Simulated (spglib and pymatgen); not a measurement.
Space group Cmcm (No. 63); a = 4.027 Å, b = 16.655 Å, c = 4.172 Å, α = 90.00°, β = 90.00°, γ = 90.00°

```
atom  site  symmetry       x       y       z
----  ----  --------  ------  ------  ------
Tm      4c       m2m  0.0000  0.1079  0.7500
Ni      4c       m2m  0.0000  0.6772  0.2500
Ge      4c       m2m  0.0000  0.5405  0.2500
Ge      4c       m2m  0.0000  0.2531  0.2500
```

**Question.** Which lines does a powder of this crystal give with Mo Kα radiation (λ = 0.71073 Å)?

**Answer.** Simulated powder pattern, Mo Kα, λ = 0.71073 Å (kinematic, ideal powder, no thermal factors, no anomalous dispersion; the 30 strongest lines at most, above 1 %, up to 2θ = 45°):

| 2θ (°) | I/Imax (%) | hkl |
|---|---|---|
| 10.93 | 11 | (021) |
| 12.52 | 4.8 | (130) |
| 14.30 | 22 | (111) |
| 14.71 | 5.5 | (060) |
| 15.91 | 100 | (131) |
| 15.92 | 42 | (150) |
| 17.69 | 28 | (061) |
| 18.71 | 7.1 | (151) |
| 19.62 | 30 | (002) |
| 20.33 | 27 | (200) |
| 22.00 | 17 | (081) |
| 24.40 | 15 | (190) |
| 25.36 | 23 | (152) |
| 27.08 | 17 | (261) |
| 28.40 | 20 | (202) |
| 30.13 | 13 | (281) |
| 30.71 | 12 | (1 11 1) |
| 31.50 | 13 | (192) |
| 32.26 | 13 | (133) |
| 33.17 | 17 | (331)+(350) |
| 33.22 | 4.4 | (063) |
| 34.76 | 5.0 | (0 14 0) |
| 38.83 | 5.9 | (352) |
| 39.26 | 5.0 | (263) |
| 40.23 | 6.0 | (0 14 2) |
| 40.60 | 5.8 | (2 14 0) |
| 41.51 | 4.5 | (283) |
| 41.96 | 4.4 | (1 11 3) |
| 43.28 | 4.5 | (392) |
| 43.86 | 4.7 | (333) |

The structure is the DFT-relaxed one (GGA, GGA+U or r2SCAN) of Materials Project entry mp-1079976. Analysis: spglib and pymatgen, 0.01 Å.
